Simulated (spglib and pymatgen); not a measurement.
# EuMnO3 structure problem

```yaml
crystal:
  lattice:
    - [5.41134, 0.00000, 0.00000]
    - [0.00000, 7.67572, 0.00000]
    - [0.00000, 0.00000, 5.40859]
  atoms:
    - { symbol: Eu, position: [0.97257, 0.75000, 0.00360] }
    - { symbol: Eu, position: [0.02743, 0.25000, 0.99640] }
    - { symbol: Eu, position: [0.52743, 0.25000, 0.50360] }
    - { symbol: Eu, position: [0.47257, 0.75000, 0.49640] }
    - { symbol: Mn, position: [0.00000, 0.50000, 0.50000] }
    - { symbol: Mn, position: [0.50000, 0.50000, 0.00000] }
    - { symbol: Mn, position: [0.50000, 0.00000, 0.00000] }
    - { symbol: Mn, position: [0.00000, 0.00000, 0.50000] }
    - { symbol: O, position: [0.28372, 0.46935, 0.71661] }
    - { symbol: O, position: [0.71628, 0.53065, 0.28339] }
    - { symbol: O, position: [0.21628, 0.53065, 0.21661] }
    - { symbol: O, position: [0.78372, 0.46935, 0.78339] }
    - { symbol: O, position: [0.78372, 0.03065, 0.78339] }
    - { symbol: O, position: [0.21628, 0.96935, 0.21661] }
    - { symbol: O, position: [0.71628, 0.96935, 0.28339] }
    - { symbol: O, position: [0.28372, 0.03065, 0.71661] }
    - { symbol: O, position: [0.49122, 0.25000, 0.05909] }
    - { symbol: O, position: [0.50878, 0.75000, 0.94091] }
    - { symbol: O, position: [0.00878, 0.75000, 0.55909] }
    - { symbol: O, position: [0.99122, 0.25000, 0.44091] }
```

Compute the reciprocal basis b1, b2, b3 (a_i·b_j = 2π δ_ij).

rows in 1/Å:
```
1.1611  0.0000  0.0000
0.0000  0.8186  0.0000
0.0000  0.0000  1.1617
```

Zone volume 1.104 Å⁻³.

Reduce the Γ-centred 8×6×8 Monkhorst–Pack mesh by symmetry and time reversal: how many points are left?

100 of 384.

Structure: Materials Project mp-20614, relaxed with DFT. Worked out with spglib and pymatgen to 0.01 Å.
